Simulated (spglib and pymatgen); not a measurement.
**ZrTiTe4: a form to analyse**

ZrTiTe$_{4}$: monoclinic, a = 6.7925 Å, b = 3.9249 Å, c = 6.8686 Å, α = 90.00°, β = 90.12°, γ = 90.00°.

### Question
Give the spacings of the planes (121) and (112) and the angle between them.

### Answer
d(121) = 1.818 Å, d(112) = 2.414 Å, angle between normals 31.6°; both lie in the zone [3 -1 -1].

### Question
Give the spacings of the planes (331) and (-1 0 2) and the angle between them.

### Answer
d(331) = 1.118 Å, d(-1 0 2) = 3.067 Å, angle between normals 94.4°; both lie in the zone [6 -7 3].

### Question
Give the spacings of the planes (1 -2 1) and (013) and the angle between them.

### Answer
d(1 -2 1) = 1.818 Å, d(013) = 1.978 Å, angle between normals 103.7°; both lie in the zone [-7 -3 1].

Structure: Materials Project mp-8677, relaxed with DFT. Worked out with spglib and pymatgen to 0.01 Å.
